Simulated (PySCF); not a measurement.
Gas-phase reaction: BH3 + HF → BH2F + 2 H

Method: PySCF energies plus ideal-gas RRHO corrections (1 bar). † marks an energy on the PBE0/def2-TZVP geometry and frequencies. MP2 and CCSD(T) freeze the core. Open shells (unrestricted): H (multiplicity 2); the rest are closed-shell singlets. BH2F: computed as isolated molecules; such fragments, hydroxides, amides, oligomers or adducts are transient or little studied in the gas. MP2 isn't extrapolated to the basis-set limit; its ΔH°(298 K) is 230.1 kJ in def2-SVP and 272.1 kJ in def2-TZVPP. CCSD(T) isn't extrapolated to the basis-set limit; its ΔH°(298 K) is 254.7 kJ in def2-SVP and 294.3 kJ in def2-TZVPP. The harmonic model lacks anharmonicity and excited electronic states, which grow with temperature; levels with a mode under 35 cm⁻¹ are left out.

ΔH° and ΔS° at 298 K: CCSD(T)/def2-TZVPP† 294 kJ, 90 J/K; MP2/def2-TZVPP† 272 kJ, 90 J/K; PBE/def2-TZVP† 266 kJ, 90 J/K; PBE0/def2-SVP† 243 kJ, 90 J/K; LDA/def2-TZVP† 293 kJ, 90 J/K; ωB97M-V/def2-TZVP† 283 kJ, 90 J/K.

**Question.** With the heat capacities included, give log10 K (1 bar) at 600, 1200, 1400, 2000, 2500 K from CCSD(T)/def2-TZVPP†, MP2/def2-TZVPP†, PBE/def2-TZVP†, PBE0/def2-SVP†, LDA/def2-TZVP†, ωB97M-V/def2-TZVP†.

**Answer.** 
```json
[
 {"T (K)": "600", "CCSD(T)/def2-TZVPP†": "-20.8", "MP2/def2-TZVPP†": "-18.8", "PBE/def2-TZVP†": "-18.3", "PBE0/def2-SVP†": "-16.3", "LDA/def2-TZVP†": "-20.7", "ωB97M-V/def2-TZVP†": "-19.8"},
 {"T (K)": "1200", "CCSD(T)/def2-TZVPP†": "-7.6", "MP2/def2-TZVPP†": "-6.6", "PBE/def2-TZVP†": "-6.3", "PBE0/def2-SVP†": "-5.3", "LDA/def2-TZVP†": "-7.5", "ωB97M-V/def2-TZVP†": "-7.1"},
 {"T (K)": "1400", "CCSD(T)/def2-TZVPP†": "-5.7", "MP2/def2-TZVPP†": "-4.8", "PBE/def2-TZVP†": "-4.6", "PBE0/def2-SVP†": "-3.7", "LDA/def2-TZVP†": "-5.6", "ωB97M-V/def2-TZVP†": "-5.3"},
 {"T (K)": "2000", "CCSD(T)/def2-TZVPP†": "-2.1", "MP2/def2-TZVPP†": "-1.6", "PBE/def2-TZVP†": "-1.4", "PBE0/def2-SVP†": "-0.8", "LDA/def2-TZVP†": "-2.1", "ωB97M-V/def2-TZVP†": "-1.9"},
 {"T (K)": "2500", "CCSD(T)/def2-TZVPP†": "-0.5", "MP2/def2-TZVPP†": "0.0", "PBE/def2-TZVP†": "0.1", "PBE0/def2-SVP†": "0.6", "LDA/def2-TZVP†": "-0.4", "ωB97M-V/def2-TZVP†": "-0.2"}
]
```
